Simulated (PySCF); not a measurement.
Gas-phase reaction: 2 Sn(OH)₂ + O₂ = Sn₂O₂ + 2 H₂O₂

Energies from PySCF, thermal terms from the rigid-rotor harmonic-oscillator model, ideal gas at 1 bar. † marks an energy on the PBE0/def2-TZVP geometry and frequencies; other levels use their own. CCSD(T) freezes the core. Open shells (unrestricted): O₂ (multiplicity 3); the rest are closed-shell singlets. Sn: scalar-relativistic def2 core potential, no spin-orbit coupling. Sn(OH)₂, Sn₂O₂: computed as isolated molecules; such fragments, hydroxides, amides, oligomers or adducts are transient or little studied in the gas. CCSD(T) isn't extrapolated to the basis-set limit. Warning, large T1 diagnostic: Sn₂O₂ (CCSD(T)/def2-TZVPP†).

| level | ΔH°(298 K), kJ |
|---|---|
| BLYP/def2-TZVP† | 277 |
| CCSD(T)/def2-SVP† | (withheld) |
| CCSD(T)/def2-TZVPP† | 252 |
| HF/def2-TZVP† | (withheld) |
| PBE/def2-SVP | 257 |
| PBE/def2-TZVP† | (withheld) |
| PBE0/def2-QZVP† | (withheld) |
| PBE0/def2-SVP† | 268 |
| ωB97X-V/def2-TZVP† | 276 |

**Question.** Complete the blanks.

**Answer.** 
- CCSD(T)/def2-SVP†, ΔH°(298 K), kJ: 253
- HF/def2-TZVP†, ΔH°(298 K), kJ: 387
- PBE/def2-TZVP†, ΔH°(298 K), kJ: 264
- PBE0/def2-QZVP†, ΔH°(298 K), kJ: 277
